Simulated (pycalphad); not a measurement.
## Phase fractions of Mg-0.3Li-0.85Cu-3.36Al (at.%)

CALPHAD calculation (pycalphad, COST 507 light-alloy database (1999)), 1 atm. These are 1990s assessments: newer ones move some temperatures and phases. The system is extrapolated from its subsystems; higher-order compounds may be missing. Amounts are mole fractions of atoms. Kinetics are ignored, which matters at the lower temperatures.

```
T (K)  LIQUID  HCP_A3  LAVES_C15  LAVES_C36  QPHASE    TAU   ALLI
-----  ------  ------  ---------  ---------  ------  -----  -----
900     1.000       -          -          -       -      -      -
875     0.421   0.579          -          -       -      -      -
850     0.223   0.777          -          -       -      -      -
825     0.144   0.856          -          -       -      -      -
800     0.106   0.894          -          -       -      -      -
775         -   0.977      0.023          -       -      -      -
750         -   0.977      0.023          -       -      -      -
725         -   0.974          -      0.026       -      -      -
700         -   0.974          -      0.026       -      -      -
675         -   0.973          -      0.027       -      -      -
650         -   0.973          -      0.027       -      -      -
625         -   0.972          -      0.028       -      -      -
600         -   0.972          -      0.028   0.001      -      -
575         -   0.962          -      0.012   0.026      -      -
550         -   0.955          -          -   0.045      -      -
525         -   0.955          -          -   0.045      -      -
500         -   0.955          -          -   0.045      -      -
475         -   0.955          -          -   0.045      -      -
450         -   0.955          -          -   0.045      -      -
425         -   0.950          -          -   0.036  0.014      -
400         -   0.944          -          -   0.027  0.028  0.002
375         -   0.939          -          -   0.017  0.040  0.004
350         -   0.935          -          -   0.008  0.052  0.005
```

Database names, with the compositions (at.%) that they take in these runs: LAVES_C15: Cu 36 Mg 34 Al 30; LAVES_C36: Al 34-37 Mg 33 Cu 30-32; QPHASE: Al 44 Mg 38 Cu 19; TAU: Al 47 Mg 40 Cu 12; ALLI: Al 50 Li 49. HCP_A3 is hcp.
